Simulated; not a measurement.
A geometry relaxed with PBE-D3(BJ)/def2-TZVP, charge 0, multiplicity 2:

```xyz
5

C      0.8218    -0.0522    -0.0072
C     -0.5619     0.1384     0.0066
O     -1.2704    -0.9056    -0.0050
O      1.9451    -0.3594    -0.0210
H     -0.9346     1.1788     0.0267
```

### Question
Write the SMILES of this molecule.

### Answer
`O=[C]C=O`
